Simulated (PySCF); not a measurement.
Computed shifts of a molecule C₂H₄F₂Si, PySCF with PBE/pcSseg-1, GIAO, gas phase, atoms alike by connectivity averaged where their shifts nearly agree, in ppm (number of nuclei): ¹⁹F: -89.7 (1), -259.7 (1). ¹³C: 171.4 (1), 107.1 (1). ²⁹Si: -1.8 (1). ¹H: 7.30 (1), 6.09 (2), 5.20 (1). References: ¹⁹F against CFCl3 (σ = 133.6 ppm); ¹³C against TMS (σ = 182.0 ppm); ²⁹Si against TMS (σ = 335.4 ppm); ¹H against TMS (σ = 31.49 ppm), references at their B3LYP-D3(BJ)/def2-TZVP geometries, non-relativistic. Geometry optimised at TPSSh-D3(BJ)/def2-SVP. The values are those of a single conformer.

Task: Which molecule gave these data?
(A) C=C(F)[SiH2]F
(B) F/C=C(/F)[SiH3]
(C) C=C[SiH](F)F
(D) F/C=C\[SiH2]F

Result: D, F/C=C\[SiH2]F
